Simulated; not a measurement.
A set of cells, compared by their band gap.

Cell A: a slab of CdSe (wurtzite, P6₃mc) cut along (1 0 -1 0), 72 atoms, rectangular cell of 13.15 × 14.31 Å (188.2 Å²), symmetry Pmn2₁ within 0.02 Å, 9.3 Å thick under 16 Å of vacuum, in-plane vectors held at the crystal's; planes from bottom to top: Se6 | Cd6 | Cd6Se6 × 4 | Cd6 | Se6; added, foreign or displaced atoms, within the planes: 12 times Cd bound to 3 Se at 2.56–2.65 Å; spin state with PBE: run without spin, k-point mesh 2×2×1.
```yaml
crystal:
  lattice:
    - [13.15062, 0.00000, 0.00000]
    - [0.00000, 14.31253, 0.00000]
    - [0.00000, 0.00000, 24.85793]
  atoms:
    - { symbol: Cd, position: [0.66667, 0.23934, 0.36728] }
    - { symbol: Cd, position: [0.83333, 0.52450, 0.34756] }
    - { symbol: Se, position: [0.66667, 0.43203, 0.37490] }
    - { symbol: Se, position: [0.83333, 0.19269, 0.31294] }
    - { symbol: Cd, position: [0.50000, 0.24373, 0.52212] }
    - { symbol: Cd, position: [0.66667, 0.49373, 0.47788] }
    - { symbol: Se, position: [0.50000, 0.43150, 0.52842] }
    - { symbol: Se, position: [0.66667, 0.18150, 0.47158] }
    - { symbol: Cd, position: [0.33333, 0.27450, 0.65244] }
    - { symbol: Cd, position: [0.50000, 0.48934, 0.63272] }
    - { symbol: Se, position: [0.33333, 0.44269, 0.68706] }
    - { symbol: Se, position: [0.50000, 0.18203, 0.62510] }
    - { symbol: Cd, position: [0.66667, 0.73934, 0.36728] }
    - { symbol: Cd, position: [0.83333, 0.02450, 0.34756] }
    - { symbol: Se, position: [0.66667, 0.93203, 0.37490] }
    - { symbol: Se, position: [0.83333, 0.69269, 0.31294] }
    - { symbol: Cd, position: [0.50000, 0.74373, 0.52212] }
    - { symbol: Cd, position: [0.66667, 0.99373, 0.47788] }
    - { symbol: Se, position: [0.50000, 0.93150, 0.52842] }
    - { symbol: Se, position: [0.66667, 0.68150, 0.47158] }
    - { symbol: Cd, position: [0.33333, 0.77450, 0.65244] }
    - { symbol: Cd, position: [0.50000, 0.98934, 0.63272] }
    - { symbol: Se, position: [0.33333, 0.94269, 0.68706] }
    - { symbol: Se, position: [0.50000, 0.68203, 0.62510] }
    - { symbol: Cd, position: [0.00000, 0.23934, 0.36728] }
    - { symbol: Cd, position: [0.16667, 0.52450, 0.34756] }
    - { symbol: Se, position: [0.00000, 0.43203, 0.37490] }
    - { symbol: Se, position: [0.16667, 0.19269, 0.31294] }
    - { symbol: Cd, position: [0.83333, 0.24373, 0.52212] }
    - { symbol: Cd, position: [0.00000, 0.49373, 0.47788] }
    - { symbol: Se, position: [0.83333, 0.43150, 0.52842] }
    - { symbol: Se, position: [0.00000, 0.18150, 0.47158] }
    - { symbol: Cd, position: [0.66667, 0.27450, 0.65244] }
    - { symbol: Cd, position: [0.83333, 0.48934, 0.63272] }
    - { symbol: Se, position: [0.66667, 0.44269, 0.68706] }
    - { symbol: Se, position: [0.83333, 0.18203, 0.62510] }
    - { symbol: Cd, position: [0.00000, 0.73934, 0.36728] }
    - { symbol: Cd, position: [0.16667, 0.02450, 0.34756] }
    - { symbol: Se, position: [0.00000, 0.93203, 0.37490] }
    - { symbol: Se, position: [0.16667, 0.69269, 0.31294] }
    - { symbol: Cd, position: [0.83333, 0.74373, 0.52212] }
    - { symbol: Cd, position: [0.00000, 0.99373, 0.47788] }
    - { symbol: Se, position: [0.83333, 0.93150, 0.52842] }
    - { symbol: Se, position: [0.00000, 0.68150, 0.47158] }
    - { symbol: Cd, position: [0.66667, 0.77450, 0.65244] }
    - { symbol: Cd, position: [0.83333, 0.98934, 0.63272] }
    - { symbol: Se, position: [0.66667, 0.94269, 0.68706] }
    - { symbol: Se, position: [0.83333, 0.68203, 0.62510] }
    - { symbol: Cd, position: [0.33333, 0.23934, 0.36728] }
    - { symbol: Cd, position: [0.50000, 0.52450, 0.34756] }
    - { symbol: Se, position: [0.33333, 0.43203, 0.37490] }
    - { symbol: Se, position: [0.50000, 0.19269, 0.31294] }
    - { symbol: Cd, position: [0.16667, 0.24373, 0.52212] }
    - { symbol: Cd, position: [0.33333, 0.49373, 0.47788] }
    - { symbol: Se, position: [0.16667, 0.43150, 0.52842] }
    - { symbol: Se, position: [0.33333, 0.18150, 0.47158] }
    - { symbol: Cd, position: [0.00000, 0.27450, 0.65244] }
    - { symbol: Cd, position: [0.16667, 0.48934, 0.63272] }
    - { symbol: Se, position: [0.00000, 0.44269, 0.68706] }
    - { symbol: Se, position: [0.16667, 0.18203, 0.62510] }
    - { symbol: Cd, position: [0.33333, 0.73934, 0.36728] }
    - { symbol: Cd, position: [0.50000, 0.02450, 0.34756] }
    - { symbol: Se, position: [0.33333, 0.93203, 0.37490] }
    - { symbol: Se, position: [0.50000, 0.69269, 0.31294] }
    - { symbol: Cd, position: [0.16667, 0.74373, 0.52212] }
    - { symbol: Cd, position: [0.33333, 0.99373, 0.47788] }
    - { symbol: Se, position: [0.16667, 0.93150, 0.52842] }
    - { symbol: Se, position: [0.33333, 0.68150, 0.47158] }
    - { symbol: Cd, position: [0.00000, 0.77450, 0.65244] }
    - { symbol: Cd, position: [0.16667, 0.98934, 0.63272] }
    - { symbol: Se, position: [0.00000, 0.94269, 0.68706] }
    - { symbol: Se, position: [0.16667, 0.68203, 0.62510] }
```

Cell B: a slab of composition Cd36Se35 built on CdSe (wurtzite, P6₃mc) (1 0 -1 0), with 59 atoms on that crystal's sites, 71 atoms, rectangular cell of 13.15 × 14.31 Å (188.2 Å²), symmetry Pm within 0.02 Å, 9.3 Å thick under 16 Å of vacuum, in-plane vectors held at the crystal's; planes from bottom to top: Se6 | Cd6 | Cd6Se6 × 3 | Cd12Se6 | Se5; spin state with PBE: run without spin, k-point mesh 2×2×1.
```
CELL_PARAMETERS angstrom
     13.15062     0.00000     0.00000
      0.00000    14.31253     0.00000
      0.00000     0.00000    24.85793
ATOMIC_POSITIONS crystal
  Cd 0.66635 0.23797 0.36785
  Cd 0.83333 0.52359 0.34606
  Se 0.66741 0.43084 0.37419
  Se 0.83333 0.19073 0.31382
  Cd 0.49886 0.23750 0.52428
  Cd 0.66915 0.49285 0.47703
  Se 0.49967 0.42821 0.52427
  Se 0.66603 0.17989 0.47237
  Cd 0.33333 0.33805 0.64350
  Cd 0.50215 0.48297 0.62745
  Se 0.48829 0.19464 0.62925
  Cd 0.66640 0.73898 0.36803
  Cd 0.83333 0.02289 0.34861
  Se 0.66628 0.93095 0.37610
  Se 0.83333 0.69275 0.31362
  Cd 0.49967 0.74296 0.52394
  Cd 0.66582 0.99164 0.47929
  Se 0.49987 0.93160 0.53135
  Se 0.66598 0.68093 0.47262
  Cd 0.33333 0.77629 0.65225
  Cd 0.49793 0.00223 0.63415
  Se 0.33333 0.94341 0.68710
  Se 0.49695 0.67625 0.62683
  Cd 0.00031 0.23797 0.36785
  Cd 0.16606 0.52306 0.34667
  Se 0.99926 0.43084 0.37419
  Se 0.16662 0.19111 0.31320
  Cd 0.83333 0.24119 0.52224
  Cd 0.99752 0.49285 0.47703
  Se 0.83333 0.43004 0.52955
  Se 0.00064 0.17989 0.47237
  Cd 0.66469 0.27027 0.65128
  Cd 0.83333 0.49030 0.63384
  Se 0.66328 0.44009 0.68607
  Se 0.83333 0.18043 0.62565
  Cd 0.00027 0.73898 0.36803
  Cd 0.16680 0.02335 0.34813
  Se 0.00038 0.93095 0.37610
  Se 0.16634 0.69174 0.31321
  Cd 0.83333 0.74218 0.52282
  Cd 0.00085 0.99164 0.47929
  Se 0.83333 0.93001 0.52911
  Se 0.00068 0.68093 0.47262
  Cd 0.66349 0.77321 0.65245
  Cd 0.83333 0.98779 0.63339
  Se 0.66418 0.94219 0.68581
  Se 0.83333 0.68209 0.62654
  Cd 0.33333 0.23788 0.36765
  Cd 0.50061 0.52306 0.34667
  Se 0.33333 0.43082 0.37322
  Se 0.50005 0.19111 0.31320
  Cd 0.16781 0.23750 0.52428
  Cd 0.33333 0.49506 0.47549
  Se 0.16699 0.42821 0.52427
  Se 0.33333 0.17844 0.47162
  Cd 0.00198 0.27027 0.65128
  Cd 0.16451 0.48297 0.62745
  Se 0.00339 0.44009 0.68607
  Se 0.17838 0.19464 0.62925
  Cd 0.33333 0.73902 0.36711
  Cd 0.49987 0.02335 0.34813
  Se 0.33333 0.93081 0.37572
  Se 0.50032 0.69174 0.31321
  Cd 0.16700 0.74296 0.52394
  Cd 0.33333 0.99024 0.47917
  Se 0.16680 0.93160 0.53135
  Se 0.33333 0.68265 0.47209
  Cd 0.00318 0.77321 0.65245
  Cd 0.16873 0.00223 0.63415
  Se 0.00249 0.94219 0.68581
  Se 0.16971 0.67625 0.62683
```

Computed with an electronic-structure code (plane waves, PAW), the program's default PAW set, cutoff 420 eV, 500 eV for r2SCAN. The structures are at rest with PBE, within the held lattices; other levels are single points on them. Neutral cells; Fermi-Dirac smearing of at most 0.05 eV in the solids, energies taken to zero width. The lattices are those relaxed with PBE or held as stated, so at other levels the solids can be strained, which adds to the spread. Larger cells are relaxed from a start prepared with the learned potential CHGNet, on a coarser mesh till forces fall under 0.03 eV/Å, which some starts already meet. The structures are the rest points that the relaxations reached, not proven lowest. No correction for cell size. Spin-orbit coupling is left out. A dispersion term ran beside these levels; it doesn't touch the electrons. Gaps are highest filled to lowest empty Kohn-Sham level on the run's k-point mesh, states of defects and surfaces included; edges off the mesh make the true gap smaller, and under 0.08 eV counts as none; a gap is called direct where the least direct separation is within 0.02 eV of it.

### Question
What does r2SCAN give for the band gap of each cell (eV)?

### Answer
```json
[
 {"cell": "A", "r2SCAN": "1.51"},
 {"cell": "B", "r2SCAN": "1.38"}
]
```

With r2SCAN the value of A exceeds that of B by 0.13 eV.

### Question
Does the picture change with the functional?

### Answer
```json
[
 {"system": "A", "PBE": "1.13"},
 {"system": "B", "PBE": "1.07"}
]
```

With PBE the value of A exceeds that of B by 0.06 eV.

The program is a first-principles code.
